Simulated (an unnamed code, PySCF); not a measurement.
Gas-phase reaction (SMILES): FC1=CCOC1 + 5 C (CH4) + O (H2O) → C=C (C2H4) [ethene] + 2 CC (C2H6) [ethane] + CF (CH3F) + 2 CO (CH4O) [methanol]; bond separation energy.

Geometries: B3LYP-D3(BJ)/def2-TZVP minima from the unnamed code, one conformer each, not searched for the lowest. Valence correlation only, unless marked. No spin-orbit coupling. No relativistic terms. Basis-set limits of correlation are two-point, X^-3; Hartree-Fock from the larger set. The bracket is a focal-point correction in the basis named. Thermal terms are rigid-rotor harmonic-oscillator values from B3LYP-D3(BJ) frequencies (unnamed code or PySCF) at 298.15 K and 1 atm. 1 Eh = 627.5095 kcal/mol.

| species | E, RI-MP2/CBS(cc-pVTZ,cc-pVQZ)+[CCSD(T)-MP2]/cc-pVTZ (unnamed code) (Eh) | E, wB97M-V/def2-TZVPD (unnamed code) (Eh) | H - E (Eh) | G - E (Eh) |
|---|---|---|---|---|
| FC1=CCOC1 | -330.12426 | -330.47624 | 0.09081 | 0.05581 |
| C (CH4) | -40.46125 | -40.49098 | 0.04840 | 0.02728 |
| C=C (C2H4) | -78.47961 | -78.56640 | 0.05494 | 0.03009 |
| CC (C2H6) | -79.71807 | -79.79204 | 0.07887 | 0.05302 |
| CF (CH3F) | -139.63110 | -139.74790 | 0.04297 | 0.01769 |
| CO (CH4O) | -115.61425 | -115.71687 | 0.05533 | 0.02827 |
| O (H2O) | -76.37659 | -76.43347 | 0.02495 | 0.00353 |

Question: Work out ΔE and ΔH, ΔG, ΔS and the equilibrium constant at 298.15 K at the first level, then ΔH at the second.

Answer: 
1. ΔE = [(-78.47961) + 2×(-79.71807) + (-139.63110) + 2×(-115.61425)] - [(-330.12426) + 5×(-40.46125) + (-76.37659)] = 0.03175 Eh = 19.9 kcal/mol at RI-MP2/CBS(cc-pVTZ,cc-pVQZ)+[CCSD(T)-MP2]/cc-pVTZ.
2. The terms H - E add up to 0.00855 Eh, so ΔH = (0.03175 + (0.00855))×627.5095 = 25.3 kcal/mol.
3. The terms G - E add up to 0.01462 Eh, so ΔG = 29.1 kcal/mol, and ΔS = (0.00855 - (0.01462))×627509.5/298.15 = -12.8 cal/(mol K).
4. log10 K = -ΔG/(RT ln 10) = -21.3, with RT ln 10 = 1.3642 kcal/mol.
5. At wB97M-V/def2-TZVPD the same steps give ΔE = 20.4 and ΔH = 25.8 kcal/mol, a shift of +0.5 from the first level.
6. These values are not checked against measurement here, since the tables used lack a sound gas-phase enthalpy of formation for at least one species.
